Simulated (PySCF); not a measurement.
Gas-phase reaction: SiH4 + 5 vinylsilane + 2 C4H10 (isobutane) ⇌ 6 (CH3)3Si

Method: PySCF energies (xtb for GFN2) plus ideal-gas RRHO corrections (1 bar). † marks an energy on the PBE0/def2-TZVP geometry and frequencies; other levels use their own. Open shells (unrestricted): (CH3)3Si (multiplicity 2); the rest are closed-shell singlets. GFN2 has no spin-polarisation term. (CH3)3Si: computed as isolated molecules; such fragments, hydroxides, amides, oligomers or adducts are transient or little studied in the gas.

```
level               ΔH°(298 K), kJ
------------------  --------------
BLYP/def2-TZVP†                 -6
GFN2-xTB                (withheld)
PBE0/def2-TZVP                -196
ωB97M-V/def2-TZVP†      (withheld)
ωB97X-V/def2-TZVP†             -73
```

What belongs in the gaps?


- GFN2-xTB, ΔH°(298 K), kJ: 774
- ωB97M-V/def2-TZVP†, ΔH°(298 K), kJ: -60
